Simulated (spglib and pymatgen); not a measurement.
Space group Cmcm (No. 63); a = 4.0770 Å, b = 15.0274 Å, c = 5.6009 Å, α = β = γ = 90.00°

```
atom  site  symmetry       x       y       z
----  ----  --------  ------  ------  ------
Sr      4c       m2m  0.0000  0.6690  0.2500
Mg      4c       m2m  0.0000  0.0884  0.7500
F       4a     2/m..  0.0000  0.0000  0.0000
F       8f       m..  0.0000  0.1860  0.5020
F       4c       m2m  0.0000  0.3989  0.2500
```

**Question.** Treat the ions as point charges Sr +2, Mg +2, F -1: what are the Madelung potentials and the lattice sum per formula unit?

**Answer.** Ewald energy -62.51 eV per SrMgF4 (-6031 kJ/mol). Potentials: Sr (4c) -17.68 V, Mg (4c) -22.82 V, F (4a) 11.39 V, F (8f) 11.01 V, F (4c) 10.60 V (zero of potential: the cell average). This is the point-charge term alone, without repulsion, polarisation or covalency.

Structure: Materials Project mp-15316, relaxed with DFT. By spglib and pymatgen, symprec 0.01 Å.
